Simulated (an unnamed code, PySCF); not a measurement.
Molecule: Be3, net charge 0, singlet state. SMILES: [Be]1[Be][Be]1
Coordinates optimised at B3LYP-D3(BJ)/def2-TZVP (unnamed code):
```xyz
3

Be    -1.0880    -0.6418     0.0047
Be     1.0997    -0.6209     0.0289
Be    -0.0117     1.2627    -0.0336
```
Charge 0, spin multiplicity 1.

Wanted: enthalpy of formation at 298 K, in kcal/mol. Set-up: non-relativistic; dispersion terms only where a functional's name holds one; no spin-orbit coupling; six Cartesian d functions in 6-31G* and its kin unless marked 5d. First-principles rows: single points at B3LYP-D3(BJ) geometries (unnamed code), with unscaled harmonic terms from B3LYP/6-31G* (unnamed code) at its own minima, enthalpies of formation by atomisation with measured atoms.

```json
[
 {"species": "[Be]1[Be][Be]1", "coefficient": "+1", "E at B3LYP/6-31G* (unnamed code), Eh": "-44.05732", "E at M06-2X/def2-TZVPD (PySCF), Eh": "-44.03444", "H(298 K) - E, kcal/mol": "4.89"},
 {"species": "Be atom", "coefficient": "-3", "E at B3LYP/6-31G* (unnamed code), Eh": "-14.66844", "E at M06-2X/def2-TZVPD (PySCF), Eh": "-14.66459", "H(298 K) - E, kcal/mol": "-"}
]
```

The atoms take no thermal term, since their enthalpies of formation at 0 K are used: the result is the sum of coefficient times E, plus the molecule's thermal term, plus number times (enthalpy of formation minus H(298) - H(0)) over the atoms. Measured values of the atoms (G2/97 table in ASE), kcal/mol:

| atom | number | enthalpy of formation of the gas at 0 K | H(298) - H(0) of the element's standard state |
|---|---|---|---|
| Be | 3 | 76.48 | 0.46 |

 1 Eh = 627.5095 kcal/mol.

Task: Compute it at each level from the table.

Result: 
- B3LYP/6-31G*: the sum of coefficient times E is -0.05200 Eh, or -32.63 kcal/mol; the thermal terms add 4.89; the atoms' measured terms add 228.06. Result: 200.3 kcal/mol.
- M06-2X/def2-TZVPD: the sum of coefficient times E is -0.04067 Eh, or -25.52 kcal/mol; the thermal terms add 4.89; the atoms' measured terms add 228.06. Result: 207.4 kcal/mol.
